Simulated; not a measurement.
A user runs the program on a (001) slab of Be3N2 (cut from a parent of space group no. 164; 10 atoms in the cell) and asks whether the run is sound. The aim is a self-consistent single point with DFT, LDA (PW92), plane waves, default PAW files made with PBE.

The input file:

Input for the program:
```yaml
# Be3N2
crystal:
  lattice:
    - [2.918119, 0.000000, 0.000000]
    - [-1.459060, 2.527166, 0.000000]
    - [0.000000, 0.000000, 18.447400]
  atoms:
    - { symbol: Be, position: [0.000000, 0.000000, 0.427491] }
    - { symbol: Be, position: [0.333333, 0.666667, 0.342135] }
    - { symbol: Be, position: [0.666667, 0.333333, 0.271041] }
    - { symbol: Be, position: [0.000000, 0.000000, 0.669303] }
    - { symbol: Be, position: [0.333333, 0.666667, 0.583941] }
    - { symbol: Be, position: [0.666667, 0.333333, 0.512853] }
    - { symbol: N, position: [0.333333, 0.666667, 0.487147] }
    - { symbol: N, position: [0.666667, 0.333333, 0.367835] }
    - { symbol: N, position: [0.333333, 0.666667, 0.728959] }
    - { symbol: N, position: [0.666667, 0.333333, 0.609647] }
basis:
  ecutwfc: 40
kpoints:
  mp_grid: { grid: [7, 7, 1] }
hamiltonian:
  xc: lda
  pseudopotentials: { kind: paw }
efield:
  axis: 3
  dipole_correction: true
scf:
  occupations: { method: cold, width: 0.01 Ry }
output:
  forces: true
  eigenvalues: true
```

The program printed (abridged):

```
   [... lines left out ...]
Pseudopotentials: kind: paw
Pseudopotential: Be, paw, valence charge 2
Pseudopotential: N, paw, valence charge 5
Crystal: 10 atoms, lattice volume = 136.042 Å³
Basis set: ecut = 40 eV, 97 PW (Γ)
Bands: 26, of which v1, the nominal top of the filled ones, is band 16 counted from 1 (15 counted from 0)
Symmetry: 6 space group operations
Space group: P3m1 (ITA 156), of the structure as read, at distance tolerance 5.1e-5 Å
k-points: 8 of 49 (time reversal used)
PAW frozen core: Be, regenerated for the run's functional, and the local potential with it
PAW frozen core: N, regenerated for the run's functional, and the local potential with it
Initial density: superposition of atomic densities (neutral atoms: chi_scale 0, normalization atom), corrected by the library's trained network
Initial wavefunctions: pseudopotential atomic-orbital guess
Eigensolver: davidson
Functional: x = slater, c = lda
SCF iter   1: F=—  HF=-1899.558469 eV  |F-HF|=—  |Δ(HF+E_count)|=         —  Δρ=3.36e-1  dr2=3.30e2  ethr=1.77e-3  p=-0.152 e·Å  D=-2.03e-1 V/Å  ΔV_dip=3.74 eV  dr2_dipole=2.31e2  V_vac-E_F(+/−)=2.79/-0.95 eV  ⟨swp⟩=1.0  Hψ=647  notcnv=0
all-band conjugate gradients solve this SCF's bands
efield: sawtooth ramp at fractional position 0.9500 (placed from the atoms, in the widest stretch of the axis that holds none …
   [... lines left out ...]
WARN: efield: at this solve's end the planar-averaged density reaches 1.55e-3 e/Å³ inside the ramp window [0.8958, 0.1042] (bound 1e-5 e/Å³) …
SCF 1 converged in 23 iterations: F = -1793.345325 eV  dr2 = 7.87e-8
the forces of this run sum to 8.734e-1 eV/Å along one axis, over √10 times 1.000e-2 eV/Å (the walk's relax.f_tol, or that key's default on a run that moves no …
Stability not checked (fill_not_monotonic)
Free energy (F): -1793.345325 eV
Internal energy: -1793.342768 eV  (E = F + TS)
E sigma→0 (E₀):  -1793.344473 eV
Entropy (-TS):   -0.002557 eV (-0.256 meV/atom)
Fermi energy:    3.881727 eV
   [... lines left out ...]
Levels:          The Fermi level and band energies are counted from a zero that moves with the ramp; work functions are not
   [... lines left out ...]
  atom   5  Be    -0.00000000     0.00000000     2.32364546
  atom   6  Be     0.00000000    -0.00000000    -1.84877800
  atom   7  N     -0.00000000     0.00000000   -11.26666960
  atom   8  N      0.00000000    -0.00000000    13.82907927
  atom   9  N      0.00000000    -0.00000000     0.67490103
  atom  10  N      0.00000000     0.00000000    10.64487463
```

Question: Can these results be used? Check the input.

Answer: The run is not sound. The fault is this: a cutoff meant in Ry typed as a bare number, read as eV. A bare number is read in the key's own unit, and eV, Ry (13.6 eV) and Ha (27.2 eV) lie far apart, so the setting ends up far from the one that was meant. To fix it, convert the value to the unit that the key expects. The run converged in 23 iterations without an error; against the sound input the free energy goes up by 23.3 eV/atom and the largest force goes from 1.733 to 13.83 eV/Å.

The sound input it was made from differs as follows (other fixes are possible):
```diff
-  ecutwfc: 40
+  ecutwfc: 30.9 Ry
```

With that input, the run converged in 17 iterations: free energy E − TS (on the zero of these files) -2026.2686 eV; Fermi level (on the code's own zero) 1.10 eV; largest force (vector length) 1.733 eV/Å (DFT, LDA (PW92), plane waves, default PAW files made with PBE).

On the sound input: the starting cell was generated: these elements placed on a structure prototype, without a prior relaxation; it need not be a known phase or ordering of this composition. The slab is cut from that crystal, and its faces are unrelaxed. Its lattice was rescaled in the plane by a random factor within 2.5 % of one. Spin polarisation is off, though cut faces can carry moments; the slab shows no gap. Forces in this geometry exceed 1 eV/Å.
